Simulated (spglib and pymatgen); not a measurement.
# CsGeBr3 in Cm

Space group Cm (No. 8); a = 8.157 Å, b = 8.215 Å, c = 5.728 Å, α = γ = 90.00°, β = 92.56°

```tsv
atom	site	symmetry	x	y	z
Cs	2a	m	0.3990	0.5000	0.5935
Ge	2a	m	0.3691	0.0000	0.1297
Br	2a	m	0.4088	0.0000	0.5784
Br	4b	1	0.1545	0.2299	0.1028
```

Q: List all atoms of the conventional cell.

A: 10 atoms, in fractional coordinates:

```json
[
 {"atom": "Cs", "x": "0.3990", "y": "0.5000", "z": "0.5935"},
 {"atom": "Cs", "x": "0.8990", "y": "0.0000", "z": "0.5935"},
 {"atom": "Ge", "x": "0.3691", "y": "0.0000", "z": "0.1297"},
 {"atom": "Ge", "x": "0.8691", "y": "0.5000", "z": "0.1297"},
 {"atom": "Br", "x": "0.4088", "y": "0.0000", "z": "0.5784"},
 {"atom": "Br", "x": "0.9088", "y": "0.5000", "z": "0.5784"},
 {"atom": "Br", "x": "0.1545", "y": "0.2299", "z": "0.1028"},
 {"atom": "Br", "x": "0.1545", "y": "0.7701", "z": "0.1028"},
 {"atom": "Br", "x": "0.6545", "y": "0.2701", "z": "0.1028"},
 {"atom": "Br", "x": "0.6545", "y": "0.7299", "z": "0.1028"}
]
```

The structure is the DFT-relaxed one (GGA, GGA+U or r2SCAN) of Materials Project entry mp-642739. Worked out with spglib and pymatgen to 0.01 Å.
